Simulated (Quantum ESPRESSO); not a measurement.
# Cs2KSbF6 (Fm-3m) under strain

```
CELL_PARAMETERS angstrom
      0.00000     4.82146     4.82146
      4.82146     0.00000     4.82146
      4.82146     4.82146     0.00000
ATOMIC_POSITIONS crystal
  K  0.50000 0.50000 0.50000
  Cs 0.75000 0.75000 0.75000
  Cs 0.25000 0.25000 0.25000
  Sb 0.00000 0.00000 0.00000
  F  0.77033 0.22967 0.22967
  F  0.22967 0.77033 0.77033
  F  0.22967 0.77033 0.22967
  F  0.77033 0.22967 0.77033
  F  0.22967 0.22967 0.77033
  F  0.77033 0.77033 0.22967
```
Geometry: a computed entry of the Materials Project; it was not checked against measured cells. It is Cs2KSbF6 in Fm-3m; whether this form has been observed was not checked. Stability against distortions was not tested.

Isotropic strain: all lattice vectors are scaled together, so the volume changes by about three times as much; fractional positions kept.

Method: field gradients by the PAW reconstruction of the field gradient on a scalar-relativistic PBE ground state (a modified build of Quantum ESPRESSO, JTH datasets), 22.5 Ha, k-mesh 4×4×4 through Γ. Values are those of the named site's first atom. Cores are frozen. Against all-electron runs on small test molecules, this scheme's |Vzz| missed by +10 % on K, −6 to +4 % (−29 % in KF) on F. Cs, Sb had no test against all-electron runs. Spin–orbit coupling is left out, a limit on Cs, Sb.

```csv
lattice scale factor,Vzz F (a.u.)
0.98,0.436
1,0.505
1.02,0.570
```
